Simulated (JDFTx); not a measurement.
An input for a modified build of JDFTx (Co(0001), linear PCM (GLSSA13), water, 1 M NaF; bohr, hartree) and the course of its log:

```
lattice \
  4.6714031502 2.3357015656 0.0000000000 \
  0.0000000000 4.0455537878 0.0000000000 \
  0.0000000000 0.0000000000 56.6917837388
coords-type Lattice
ion Co 0.6666666668 0.6666666668 -0.1005285000 0
ion Co 0.0000000002 0.0000000002 -0.0335095000 0
ion Co 0.6666666668 0.6666666668 0.0335095000 0
ion Co 0.0000000002 0.0000000002 0.1005285000 0
ion-species pseudo/co_pbe_v1.2.upf
elec-cutoff 20 100
elec-ex-corr gga-PBE
coulomb-interaction Slab 001
coulomb-truncation-embed 0 0 0
kpoint-folding 12 12 1
elec-smearing Fermi 0.004
elec-n-bands 48
spintype z-spin
elec-initial-magnetization 6.8 no
initial-magnetic-moments Co 1.7 1.7 1.7 1.7
elec-initial-charge +0.0528
electronic-scf nIterations 100 energyDiffThreshold 1e-08 mixFraction 0.3
fluid LinearPCM
pcm-variant GLSSA13
fluid-solvent H2O
fluid-cation Na+ 1
fluid-anion F- 1
fluid-minimize nIterations 400 knormThreshold 1e-11
wavefunction read f0.wfns
elec-initial-eigenvals f0.eigenvals
fluid-initial-state f0.fluidState
dump-name f0_q0.$VAR
dump End State Ecomponents EigStats BandEigs Forces ElecDensity IonicPositions Fillings Kpoints Dtot FluidDebug BoundCharge FluidDensity
```

```
[one cycle in 5 is shown, and the last three; fluid-solver lines are left out]
	FillingsUpdate:  mu: -0.094502829  nElectrons: 68.052800  magneticMoment: [ Abs: 7.54020  Tot: +6.82755 ]
SCF: Cycle:  0   F: -593.793863320516948   dF: +9.648e-01   |Residual|: 4.255e-01   |deigs|: 3.269e-03
	FillingsUpdate:  mu: -0.134233919  nElectrons: 68.052800  magneticMoment: [ Abs: 7.62620  Tot: +6.81752 ]
SCF: Cycle:  5   F: -594.758834410175041   dF: -2.605e-03   |Residual|: 1.299e-02   |deigs|: 5.076e-03
	FillingsUpdate:  mu: -0.149436273  nElectrons: 68.052800  magneticMoment: [ Abs: 7.56936  Tot: +6.82722 ]
SCF: Cycle: 10   F: -594.760144426103921   dF: +9.103e-06   |Residual|: 2.327e-03   |deigs|: 2.340e-03
	FillingsUpdate:  mu: -0.153578490  nElectrons: 68.052800  magneticMoment: [ Abs: 7.56228  Tot: +6.83634 ]
SCF: Cycle: 15   F: -594.760217531312605   dF: -1.571e-06   |Residual|: 7.789e-04   |deigs|: 4.953e-04
	FillingsUpdate:  mu: -0.154024381  nElectrons: 68.052800  magneticMoment: [ Abs: 7.56046  Tot: +6.83733 ]
SCF: Cycle: 20   F: -594.760219980598549   dF: -6.852e-09   |Residual|: 5.148e-04   |deigs|: 3.601e-04
	FillingsUpdate:  mu: -0.154188036  nElectrons: 68.052800  magneticMoment: [ Abs: 7.56028  Tot: +6.83590 ]
SCF: Cycle: 25   F: -594.760220460256164   dF: +1.135e-07   |Residual|: 1.562e-04   |deigs|: 2.878e-04
	FillingsUpdate:  mu: -0.154321869  nElectrons: 68.052800  magneticMoment: [ Abs: 7.56013  Tot: +6.83580 ]
SCF: Cycle: 30   F: -594.760220453405964   dF: +2.256e-07   |Residual|: 2.080e-04   |deigs|: 1.358e-04
	FillingsUpdate:  mu: -0.154303127  nElectrons: 68.052800  magneticMoment: [ Abs: 7.56003  Tot: +6.83588 ]
SCF: Cycle: 35   F: -594.760220649916619   dF: -8.736e-09   |Residual|: 1.140e-04   |deigs|: 3.710e-05
	FillingsUpdate:  mu: -0.154265445  nElectrons: 68.052800  magneticMoment: [ Abs: 7.55998  Tot: +6.83599 ]
SCF: Cycle: 40   F: -594.760220669900491   dF: +3.528e-09   |Residual|: 3.290e-05   |deigs|: 4.944e-05
	FillingsUpdate:  mu: -0.154288765  nElectrons: 68.052800  magneticMoment: [ Abs: 7.55997  Tot: +6.83600 ]
SCF: Cycle: 45   F: -594.760220653658507   dF: +3.174e-08   |Residual|: 8.207e-05   |deigs|: 9.931e-06
	FillingsUpdate:  mu: -0.154298967  nElectrons: 68.052800  magneticMoment: [ Abs: 7.55997  Tot: +6.83600 ]
SCF: Cycle: 50   F: -594.760220661171502   dF: +2.701e-08   |Residual|: 9.006e-05   |deigs|: 1.137e-05
	FillingsUpdate:  mu: -0.154278672  nElectrons: 68.052800  magneticMoment: [ Abs: 7.55997  Tot: +6.83600 ]
SCF: Cycle: 55   F: -594.760220671920706   dF: -2.245e-08   |Residual|: 4.268e-05   |deigs|: 1.835e-05
	FillingsUpdate:  mu: -0.154310403  nElectrons: 68.052800  magneticMoment: [ Abs: 7.55996  Tot: +6.83599 ]
SCF: Cycle: 60   F: -594.760220659701304   dF: +2.040e-08   |Residual|: 1.015e-04   |deigs|: 1.780e-05
	FillingsUpdate:  mu: -0.154286539  nElectrons: 68.052800  magneticMoment: [ Abs: 7.55996  Tot: +6.83599 ]
SCF: Cycle: 65   F: -594.760220682616364   dF: -4.411e-07   |Residual|: 7.240e-05   |deigs|: 3.014e-05
	FillingsUpdate:  mu: -0.154302036  nElectrons: 68.052800  magneticMoment: [ Abs: 7.55996  Tot: +6.83599 ]
SCF: Cycle: 70   F: -594.760220603801372   dF: +8.347e-08   |Residual|: 1.647e-04   |deigs|: 1.474e-05
	FillingsUpdate:  mu: -0.154313871  nElectrons: 68.052800  magneticMoment: [ Abs: 7.55997  Tot: +6.83600 ]
SCF: Cycle: 75   F: -594.760220674832340   dF: +3.999e-09   |Residual|: 5.539e-05   |deigs|: 2.287e-05
	FillingsUpdate:  mu: -0.154290295  nElectrons: 68.052800  magneticMoment: [ Abs: 7.55996  Tot: +6.83599 ]
SCF: Cycle: 80   F: -594.760220679445865   dF: +8.120e-09   |Residual|: 7.810e-05   |deigs|: 6.866e-06
	FillingsUpdate:  mu: -0.154290337  nElectrons: 68.052800  magneticMoment: [ Abs: 7.55997  Tot: +6.83600 ]
SCF: Cycle: 85   F: -594.760220657572404   dF: +2.538e-08   |Residual|: 7.093e-05   |deigs|: 1.103e-05
	FillingsUpdate:  mu: -0.154284807  nElectrons: 68.052800  magneticMoment: [ Abs: 7.55996  Tot: +6.83599 ]
SCF: Cycle: 90   F: -594.760220688350842   dF: -1.465e-07   |Residual|: 2.060e-05   |deigs|: 2.381e-05
	FillingsUpdate:  mu: -0.154315047  nElectrons: 68.052800  magneticMoment: [ Abs: 7.55997  Tot: +6.83599 ]
SCF: Cycle: 95   F: -594.760220619139091   dF: +6.269e-08   |Residual|: 1.421e-04   |deigs|: 3.583e-05
	FillingsUpdate:  mu: -0.154317977  nElectrons: 68.052800  magneticMoment: [ Abs: 7.55997  Tot: +6.83599 ]
SCF: Cycle: 97   F: -594.760220649990970   dF: +3.086e-08   |Residual|: 1.023e-04   |deigs|: 4.772e-05
	FillingsUpdate:  mu: -0.154270115  nElectrons: 68.052800  magneticMoment: [ Abs: 7.55997  Tot: +6.83600 ]
SCF: Cycle: 98   F: -594.760220674258335   dF: -2.427e-08   |Residual|: 4.362e-05   |deigs|: 4.585e-05
	FillingsUpdate:  mu: -0.154320020  nElectrons: 68.052800  magneticMoment: [ Abs: 7.55997  Tot: +6.83600 ]
SCF: Cycle: 99   F: -594.760220684081787   dF: -9.823e-09   |Residual|: 3.197e-05   |deigs|: 4.765e-05
SCF: None of the convergence criteria satisfied after 100 iterations.
IonicMinimize: Iter:   0  F: -594.760220684081787  |grad|_K:  0.000e+00
IonicMinimize: Converged (|grad|_K<1.000000e-04).
```

This run gave no converged result. The loop ran out of cycles short of its threshold. It has stalled and not diverged: the last ten energies span 7e-08 Ha, so the total is near its end, but levels, forces and charges aren't shown converged.
